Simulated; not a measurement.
# W2NO2 monolayer: from the cell to its phonons, part 2 of 2

How does W2NO2 monolayer vibrate, and is this structure a minimum?

DFT LDA, scalar-relativistic, plane waves, PAW.

So far. Step 4 (Relaxing to small forces for the phonons): The largest force component left is 0.039 meV/Å, within the tolerances set. Step 5 (Modes at Γ): Before it was imposed, the acoustic sum rule was missed by 4.9e-5 eV/Å². Small misses are needed for a sound result but don't prove that mesh and cutoff are converged. The lowest optical mode is real, 124 cm⁻¹.

## (6) Phonons on a q mesh (continued)

The partial phonon density of states has structure finer than the step of the table below, so its rows give means over 20 cm⁻¹, whole bins alone (the curve runs from -143 to 756 cm⁻¹). Peaks (cm⁻¹: height): N 507.2: 0.0246, 693.8: 0.0488, 716.4: 0.0575; O 428.1: 0.123, 490.3: 0.0338; W -80.6: 0.00927, 117.2: 0.0475, 224.6: 0.0391.

Phonopy on the run's constants, 21x21x1 mesh, Gaussian sigma 6.4 cm-1. Interpolated from a 2×2×1 q mesh, rough between the solved points. Table of partial phonon density of states by wavenumber; means over each step; values in 1/cm⁻¹/cell:

| wavenumber (cm⁻¹) | N | O | W |
| --- | --- | --- | --- |
| -120 | 9.2e-4 | 4.5e-4 | 0.00510 |
| -100 | 0.00112 | 4.0e-4 | 0.00674 |
| -80 | 0.00128 | 3.0e-4 | 0.00813 |
| -60 | 5.0e-4 | 1.6e-4 | 0.00395 |
| -40 | 3.4e-4 | 1.8e-4 | 0.00410 |
| -20 | 1.5e-4 | 7.8e-5 | 0.00191 |
| 0 | 1.8e-4 | 1.3e-4 | 0.00272 |
| 20 | 1.6e-4 | 2.2e-4 | 0.00328 |
| 40 | 6.4e-4 | 6.4e-4 | 0.0121 |
| 60 | 6.9e-4 | 7.6e-4 | 0.0153 |
| 80 | 5.1e-4 | 8.6e-4 | 0.0158 |
| 100 | 4.9e-4 | 0.00176 | 0.0317 |
| 120 | 4.5e-4 | 0.00193 | 0.0460 |
| 140 | 2.7e-4 | 9.0e-4 | 0.0417 |
| 160 | 1.4e-4 | 6.2e-4 | 0.0258 |
| 180 | 4.2e-5 | 2.1e-4 | 0.00665 |
| 200 | 3.4e-6 | 9.9e-5 | 0.00288 |
| 220 | 2.8e-5 | 0.00134 | 0.0299 |
| 240 | 6.0e-6 | 8.5e-4 | 0.0148 |
| 260 | 0 | 1.1e-5 | 1.7e-4 |
| 280 | 0 | 0 | 0 |
| 300 | 0 | 0 | 0 |
| 320 | 0 | 0 | 0 |
| 340 | 0 | 0 | 0 |
| 360 | 0 | 1.0e-6 | 0 |
| 380 | 2.3e-5 | 0.00177 | 1.5e-4 |
| 400 | 2.3e-4 | 0.0322 | 0.00143 |
| 420 | 7.4e-4 | 0.106 | 0.00245 |
| 440 | 3.8e-4 | 0.0534 | 0.00121 |
| 460 | 0.00410 | 0.0124 | 0.00238 |
| 480 | 0.00994 | 0.0287 | 0.00394 |
| 500 | 0.0173 | 0.0300 | 0.00368 |
| 520 | 0.0109 | 0.0155 | 0.00159 |
| 540 | 0.00167 | 0.00635 | 4.2e-4 |
| 560 | 4.3e-4 | 0.00100 | 4.3e-5 |
| 580 | 1.3e-6 | 3.8e-6 | 0 |
| 600 | 0 | 0 | 0 |
| 620 | 0 | 0 | 0 |
| 640 | 0 | 0 | 0 |
| 660 | 7.9e-6 | 0 | 0 |
| 680 | 0.0104 | 1.4e-4 | 2.5e-4 |
| 700 | 0.0438 | 4.7e-4 | 0.00118 |
| 720 | 0.0396 | 3.6e-4 | 0.00137 |
| 740 | 0.00224 | 2.5e-5 | 8.3e-5 |

Symmetry leaves 2 wavevectors to solve. The lowest mode among them, the acoustic zeros apart, lies at q = (0, -0.5, 0) and is imaginary, 134.0i cm⁻¹, so the energy falls along it.

## (7) Another isotope, element N, natural mass 14.007 amu

An isotope changes the mass and not the force constants, so no new electronic calculation is needed; the shifts show which modes move this element.

The same force constants with the mass of N changed from 14.007 to 15.000 u (phonopy, no LO-TO term). Both lists are sorted by frequency; levels can cross, so a row need not hold one and the same mode. Modes under 3 cm⁻¹ are left out. Isotope shifts, by row:

| q | rank | natural mass (cm⁻¹) | changed mass (cm⁻¹) |
| --- | --- | --- | --- |
| 0 0 0 | 4 | 123.5 | 123.5 |
| 0 0 0 | 5 | 123.5 | 123.5 |
| 0 0 0 | 6 | 234.9 | 234.9 |
| 0 0 0 | 7 | 391.4 | 391.1 |
| 0 0 0 | 8 | 391.4 | 391.1 |
| 0 0 0 | 9 | 432 | 432 |
| 0 0 0 | 10 | 432 | 432 |
| 0 0 0 | 11 | 464.3 | 453.8 |
| 0 0 0 | 12 | 542.4 | 542.4 |
| 0 0 0 | 13 | 554.1 | 548.6 |
| 0 0 0 | 14 | 716.8 | 693.9 |
| 0 0 0 | 15 | 716.8 | 693.9 |
| 0 -0.5 0 | 1 | -134 | -133.3 |
| 0 -0.5 0 | 2 | -50.87 | -50.79 |
| 0 -0.5 0 | 3 | 136 | 136 |
| 0 -0.5 0 | 4 | 144.7 | 144.7 |
| 0 -0.5 0 | 5 | 151.2 | 151.2 |
| 0 -0.5 0 | 6 | 236.8 | 236.8 |
| 0 -0.5 0 | 7 | 407.9 | 407.8 |
| 0 -0.5 0 | 8 | 418.5 | 418.5 |
| 0 -0.5 0 | 9 | 419.6 | 418.9 |
| 0 -0.5 0 | 10 | 442 | 442 |
| 0 -0.5 0 | 11 | 457.2 | 453.2 |
| 0 -0.5 0 | 12 | 493.2 | 493.2 |
| 0 -0.5 0 | 13 | 517.1 | 506.7 |
| 0 -0.5 0 | 14 | 693.7 | 671.6 |
| 0 -0.5 0 | 15 | 724.4 | 701.3 |

A mode of this element alone would shift by -3.37 %. The highest zone-centre frequency without the field goes from 716.8 to 693.9 cm⁻¹ (-3.2 %). The product of the frequency ratios over all optical modes at Γ is 0.906; the product rule, (m/m′)^(3k/2) (M′/M)^(3/2) with k = 1 such atoms and M the mass of the cell, gives 0.906.

## (8) Isotope substitution, element O, natural mass 15.999 amu

The same for O, from 16.00 to 18.00 u.

A mode of this element alone would shift by -5.72 %. The highest zone-centre frequency without the field goes from 716.8 to 715.6 cm⁻¹ (-0.2 %). The product of the frequency ratios over all optical modes at Γ is 0.712; the product rule, (m/m′)^(3k/2) (M′/M)^(3/2) with k = 2 such atoms and M the mass of the cell, gives 0.713.

## (9) Another isotope, element W, natural mass 183.84 amu

The same for W, from 183.84 to 185.95 u.

A mode of this element alone would shift by -0.57 %. The highest zone-centre frequency without the field goes from 716.8 to 716.7 cm⁻¹ (-0.0 %). The product of the frequency ratios over all optical modes at Γ is 0.981; the product rule, (m/m′)^(3k/2) (M′/M)^(3/2) with k = 2 such atoms and M the mass of the cell, gives 0.981.

## (10) Outcome

| Quantity | Value |
| --- | --- |
| space group after relaxation (within 0.01 Å) | P-3m1 |
| area per atom | 1.70 Å² |
| electronic character | no gap on this mesh |
| highest optical mode at the zone centre (no LO-TO term) | 717 cm⁻¹ |
| lowest optical zone-centre mode | 124 cm⁻¹ |
| lowest mode on the q mesh (acoustic modes at Γ apart) | -134 cm⁻¹ |
| highest frequency on the path or at a solved wavevector | 724 cm⁻¹ |
| imaginary modes on the 2×2×1 q mesh | yes |

**Reading.** Modes are clearly imaginary (beyond 10i cm⁻¹) at 1 of the 2 irreducible wavevectors, most at q = (0, -0.5, 0) (134.0i cm⁻¹), so this structure is not a minimum of the energy. The optical modes at Γ span 124 to 717 cm⁻¹. The highest mode in this list at Γ, 716.8 cm⁻¹, is mostly motion of N (95 % of the kinetic energy). The q mesh stands for a supercell only 6.3 Å across, so branches between the solved wavevectors are rough. With no gap, or one that is small against the smearing, the frequencies hang on the k mesh and the smearing, most of all near Kohn anomalies. The phonon runs are without spin polarisation, although the cell has an odd electron count. In a sheet or slab the interpolated bending branch near Γ is rough, since the rotational sum rule isn't imposed. Spin-orbit coupling is left out, which can matter for the heavy elements here. A phonon run warned that its eigensolver left some bands unconverged in a pass. The starting cell was built on a prototype and not taken from a measurement. These are harmonic frequencies at zero temperature: anharmonic shifts, linewidths and thermal expansion are left out.

Measured cost of this study's runs, whether or not they are used above (LDA, W2NO2, cutoff 420 eV), all on 8 threads of Intel Xeon Platinum 8488C (Sapphire Rapids), shared host:

| run | atoms | k-mesh | q-mesh | runs | wall time |
| --- | --- | --- | --- | --- | --- |
| SCF | 5 | 9×9×1 | – | 1 | 2.1 s |
| cell relaxation | 5 | 9×9×1 | – | 1 | 47 s |
| cell relaxation | 5 | 15×15×1 | – | 1 | 32 s |
| cell relaxation | 5 | 18×18×1 | – | 1 | 33 s |
| DFPT phonons | 5 | 18×18×1 | – | 1 | 4.9 min |
| DFPT phonons | 5 | 18×18×1 | 2×2×1 | 1 | 8.3 min |
| SCF | 10 | 12×8×1 | – | 11 | 12 to 19 s each |
| cell relaxation | 10 | 12×8×1 | – | 2 | 7 to 11 min each |

[Hosts, paths, dates, database ids (printed as entryN), source tags and the programs' standing remarks are cut or masked in the printed files.]
